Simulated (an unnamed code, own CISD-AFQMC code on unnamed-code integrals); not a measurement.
H3ClSi2, SMILES `[SiH3][Si]Cl` (excited triplet) (charge 0, multiplicity 3). This triplet is an excited state, 0.97 eV above the relaxed singlet at the level frozen-core CCSD(T)/cc-pVTZ // PBE0-D3(BJ)/def2-TZVP (unnamed code).

Z-matrix (Å, degrees):
```
Si
H 1 1.4847
H 1 1.4869 2 110.33
H 1 1.4869 2 110.31 3 120.94
Si 1 2.3311 2 104.55 4 119.55
Cl 5 2.0609 1 116.56 2 179.81
```
Charge 0, spin multiplicity 3.

Frozen-core correlation energies in cc-pVDZ at a geometry from PBE0-D3(BJ)/def2-TZVP, on an HF energy of -1039.09202 Ha (<S^2> = 2.01). Wave-function levels are from the unnamed code, the walk from an own CISD-AFQMC code on the unnamed code integrals (time step 0.005/Ha, trial state from CCSD amplitudes, largest double 0.03).

```
level    correlation energy (mHa)
-------  ------------------------
MP2                        -296.3
CCSD                       -344.2
CCSD(T)                    -353.2
```

Task: What correlation energy does phaseless AFQMC give, and where does it lie among these levels?

Result: -355.2 ± 0.2 mHa (one standard error). AFQMC minus each level: MP2 -58.9 mHa, CCSD -11.0 mHa, CCSD(T) -2.0 mHa.
